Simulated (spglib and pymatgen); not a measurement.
Ag2S in P2₁/c

Space group P2₁/c (No. 14); a = 4.5544 Å, b = 7.0211 Å, c = 9.3436 Å, α = γ = 90.00°, β = 117.39°

| atom | site | symmetry | x | y | z |
|---|---|---|---|---|---|
| Ag | 4e | 1 | 0.0245 | 0.9603 | 0.2688 |
| Ag | 4e | 1 | 0.3029 | 0.1763 | 0.0713 |
| S | 4e | 1 | 0.2314 | 0.7159 | 0.1549 |

**Question.** Expand the sites to the full conventional cell.

**Answer.** 12 atoms, in fractional coordinates:

```
atom       x       y       z
----  ------  ------  ------
Ag    0.0245  0.5397  0.7688
Ag    0.0245  0.9603  0.2688
Ag    0.9755  0.0397  0.7312
Ag    0.9755  0.4603  0.2312
Ag    0.3029  0.1763  0.0713
Ag    0.3029  0.3237  0.5713
Ag    0.6971  0.6763  0.4287
Ag    0.6971  0.8237  0.9287
S     0.2314  0.7159  0.1549
S     0.2314  0.7841  0.6549
S     0.7686  0.2159  0.3451
S     0.7686  0.2841  0.8451
```

The structure is the DFT-relaxed one (GGA, GGA+U or r2SCAN) of Materials Project entry mp-1102900. Analysis: spglib and pymatgen, 0.01 Å.
